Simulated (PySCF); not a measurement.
A structure optimised at r2SCAN-D4/def2-SVP, used in a PySCF frequency run:

```
C
H 1 1.1056
H 1 1.1060 2 106.65
Si 1 1.8769 2 108.43 3 -117.64
O 4 1.6705 1 112.77 2 52.62
H 5 0.9637 4 116.72 1 69.94
H 4 1.4880 5 105.16 6 -170.50
H 4 1.4990 7 109.84 5 -119.43
Si 1 1.8843 2 108.38 3 116.03
H 9 1.4946 1 110.46 2 61.88
H 9 1.4948 10 108.43 1 121.65
H 9 1.4952 10 108.27 11 117.25
```
Charge 0, spin multiplicity 1.

### Question
Write its SMILES and formula.

### Answer
O[SiH2]C[SiH3], CH8OSi2

### Question
What are its rotational constants (standard atomic weights)?

### Answer
15.323, 1.6915, 1.6024 GHz
